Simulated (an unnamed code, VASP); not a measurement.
# TaF3 in two plane-wave programs, part 2 of 2

One calculation is typed for both programs; each brings its own data sets. How far apart do they land? Of the first pair: The structure shown is the start of the unnamed-code relaxation below; VASP solves that cell, so the two are compared at the walk's first step.

VASP 6.6.1 and the unnamed code.

So far: The structure; the unnamed code: relaxation, PBEsol; VASP: single point, PBEsol, start cell, pair 1.

## Step 4: Differences

Known differences besides the potentials themselves: the unnamed code cuts the interaction across the vacuum, VASP repeats the sheet with a dipole correction (LDIPOL); the data sets hold 68 valence electrons in the unnamed code (on its default PAW (the set named soft_2) files) and 64 in VASP; the cutoff is 420 eV in the unnamed code and 520 eV in VASP; the unnamed code makes its cores anew for this functional, VASP keeps those of its PBE data sets. Total energies have different zeros and are not compared.

Forces (eV/Å; atoms numbered as in POSCAR):

| atom | unnamed code x, y, z | VASP x, y, z |
| --- | --- | --- |
| Ta1 | 0.000, 0.000, 0.000 | 0.000, 0.000, 0.000 |
| Ta2 | 0.000, 0.000, 0.000 | 0.000, 0.000, 0.000 |
| F3 | -1.347, 0.000, 1.837 | -1.395, 0.000, 1.903 |
| F4 | 0.673, -1.166, 1.837 | 0.698, -1.208, 1.903 |
| F5 | 0.673, 1.166, 1.837 | 0.698, 1.208, 1.903 |
| F6 | 1.347, 0.000, -1.837 | 1.395, 0.000, -1.903 |
| F7 | -0.673, 1.166, -1.837 | -0.698, 1.208, -1.903 |
| F8 | -0.673, -1.166, -1.837 | -0.698, -1.208, -1.903 |

The forces differ by 41 meV/Å r.m.s., which is 3.5 % of the r.m.s. force of 1.180 eV/Å (both taken over all components). Where the cell holds vacuum, a pressure given here is an average over it and none of the material.

## Step 5: unnamed code: relaxation, PBEsol

This run makes the geometry at which the two programs are then compared.

The structure compared here is the end of the unnamed-code relaxation.

This is the run of step 2 again, met here at its other cell.

## Step 6: VASP: single point, PBEsol, relaxed cell, pair 2

The same cell, functional, mesh and smearing now go to VASP, with its own data sets.

Input file INCAR:

```
SYSTEM = TaF3
PREC = Accurate
ENCUT = 520
EDIFF = 1E-06
NELM = 120
ISMEAR = -1
SIGMA = 0.02
LREAL = .FALSE.
ALGO = Normal
GGA = PS
NBANDS = 40
LASPH = .TRUE.
LORBIT = 11
LWAVE = .FALSE.
LCHARG = .FALSE.
ISIF = 2
LDIPOL = .TRUE.
IDIPOL = 3
DIPOL = 0.5 0.5 0.322
LVHAR = .TRUE.
GGA_COMPAT = .FALSE.
NELMDL = -8
KPAR = 2
```

Input file POSCAR:

```
TaF3
1.0
    4.7900169956      0.0000000000      0.0000000000
   -2.3950084978      4.1482764028      0.0000000000
    0.0000000000      0.0000000000     28.4479999982
Ta F
2 6
Direct
    0.3333333333      0.6666666667      0.3220613049
    0.6666666667      0.3333333333      0.3220613049
    0.3390725978      0.0000000000      0.3693486457
    0.0000000000      0.3390725978      0.3693486457
    0.6609274022      0.6609274022      0.3693486457
    0.6609274022      0.0000000000      0.2747739640
    0.0000000000      0.6609274022      0.2747739640
    0.3390725978      0.3390725978      0.2747739640
```

Input file KPOINTS:

```
Automatic mesh
0
Gamma
6 6 1
0 0 0
```

Potentials, in the order of the species: Ta_pv and F (PBE family, release 64).

The run is started by

```sh
> mpirun -np 2 vasp_std
```

Numbers of over 12 decimals in the logs are rounded to 6 here.

What it wrote:

```text
[banner, memory and clock lines left out]
running    2 mpi-ranks, on    1 nodes
[...]
[... a notice as in an earlier step ...]

 LDA part: xc-table for (Slater+PW92), standard interpolation
 POSCAR, INCAR and KPOINTS ok, starting setup
[...]
entering main loop
       N       E                     dE             d eps       ncg     rms          rms(c)
DAV:   1     0.656543207343E+03    0.65654E+03   -0.29566E+04   704   0.125E+03
DAV:   2     0.349215790611E+02   -0.62162E+03   -0.60660E+03   824   0.311E+02
DAV:   3    -0.592049539397E+02   -0.94127E+02   -0.93176E+02   656   0.130E+02
DAV:   4    -0.611456453686E+02   -0.19407E+01   -0.19254E+01   688   0.212E+01
[...]
DAV:  22    -0.566963544742E+02   -0.50147E-05   -0.26912E-07   472   0.115E-03    0.190E-04
DAV:  23    -0.566963555351E+02   -0.10609E-05   -0.39549E-08   440   0.712E-04    0.915E-05
DAV:  24    -0.566963561702E+02   -0.63516E-06   -0.27983E-08   440   0.402E-04
   1 F= -.56696356E+02 E0= -.56690985E+02  d E =-.107420E-01
```

Hardware: 2 MPI ranks of Intel Xeon Platinum 8559C (Emerald Rapids), shared host.

From OUTCAR (step 6):

```text
  Total        0.3311260      0.3311260      0.2492653      0.0000000      0.0000000      0.0000000
  in kB        0.9385282      0.9385282      0.7065061      0.0000000      0.0000000      0.0000000
  external PRESSURE =       0.8611875 kB  Pullay stress =       0.0000000 kB

 POSITION                                       TOTAL-FORCE (eV/Angst)
 -----------------------------------------------------------------------------------
     -0.00000      2.76552      9.16200        -0.000000     -0.000000     -0.000000
      2.39501      1.38276      9.16200        -0.000000      0.000000      0.000000
      1.62416      0.00000     10.50723        -0.041359      0.000000      0.067783
     -0.81208      1.40657     10.50723         0.020679     -0.035818      0.067783
      1.58293      2.74171     10.50723         0.020679      0.035818      0.067783
      3.16585      0.00000      7.81677         0.041359      0.000000     -0.067783
     -1.58293      2.74171      7.81677        -0.020679      0.035818     -0.067783
      0.81208      1.40657      7.81677        -0.020679     -0.035818     -0.067783
 -----------------------------------------------------------------------------------
    total drift:                                0.000000      0.000000     -0.000279

  FREE ENERGIE OF THE ION-ELECTRON SYSTEM (eV)
  ---------------------------------------------------
  free  energy   TOTEN  =       -56.6963561702 eV

  energy  without entropy=      -56.6856141348  energy(sigma->0) =      -56.69098515

[... 1 part as in an earlier step ...]

[... 2 further parts left out ...]
[key lines of the parts left out:]
E-fermi :  -4.3129
```

## Step 7: Differences

What differs besides the data sets and the points named for the pairs above, as far as they apply: the data sets hold 68 valence electrons in the unnamed code (on its default PAW (the set named soft_2) files) and 64 in VASP. Total energies have different zeros and are not compared.

Forces (eV/Å; atoms numbered as in POSCAR):

| atom | unnamed code x, y, z | VASP x, y, z |
| --- | --- | --- |
| Ta1 | 0.000, 0.000, 0.000 | 0.000, 0.000, 0.000 |
| Ta2 | 0.000, 0.000, 0.000 | 0.000, 0.000, 0.000 |
| F3 | 0.006, 0.000, -0.004 | -0.041, 0.000, 0.068 |
| F4 | -0.003, 0.005, -0.004 | 0.021, -0.036, 0.068 |
| F5 | -0.003, -0.005, -0.004 | 0.021, 0.036, 0.068 |
| F6 | -0.006, 0.000, 0.004 | 0.041, 0.000, -0.068 |
| F7 | 0.003, -0.005, 0.004 | -0.021, 0.036, -0.068 |
| F8 | 0.003, 0.005, 0.004 | -0.021, -0.036, -0.068 |

The forces differ by 43 meV/Å r.m.s., where the r.m.s. force is 0.003 eV/Å in the unnamed code and 0.040 eV/Å in VASP: the atoms lie near their places of rest in the unnamed code, so a percentage would say little (all taken over all components). Where the cell holds vacuum, a pressure given here is an average over it and none of the material.

## Step 8: Results

```json
{
 "r.m.s. force difference (single point, PBEsol, start cell, pair 1)": "3.5 % of the r.m.s. force",
 "r.m.s. force difference (single point, PBEsol, relaxed cell, pair 2)": "43 meV/Å"
}
```

In words: The r.m.s. force difference is 43 meV/Å (single point, PBEsol, relaxed cell, pair 2), beyond the 12 meV/Å picked in this series as the mark of a large difference. The data sets hold unlike numbers of valence electrons (68 in the unnamed code and 64 in VASP), so part of the differences may come from the potentials. What causes the difference of the single point, PBEsol, start cell, pair 1 pair stays open here. What causes the difference of the single point, PBEsol, relaxed cell, pair 2 pair stays open here. Such differences can come from data sets, numerical settings and the points named under the comparisons, not from the functional's error against experiment.

[Lines on the potential files, build, host, timing and source positions are cut from VASP's logs without a mark.]

[Logs are printed without paths, hosts, clocks, repeated set-up lines and the standing remarks that a program may print on its own settings, such as how far it seeks lower states.]

[Hosts, paths, dates, database ids (printed as entryN), source tags and the programs' standing remarks are cut or masked in the printed files.]

[VASP runs that did not converge can be left out without a line of their own.]
